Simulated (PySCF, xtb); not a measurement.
C2Br2ClF, SMILES FC(Cl)=C(Br)Br.

GFN2-xTB in xtb at its own geometry gives an orbital gap of 3.69 eV and a dipole moment of 2.04 D.

The structure is a stationary point at PBE-D3(BJ)/def2-SVP. The structure was generated by enumeration, and PubChem lists no compound with its InChIKey, so it may never have been made.

Q: What does CAM-B3LYP/def2-TZVP in PySCF give? (An estimate is asked for; the answer gives what the named calculation found.)

A: gap 8.58 eV (levels -8.55 and 0.03 eV), dipole 0.54 D.
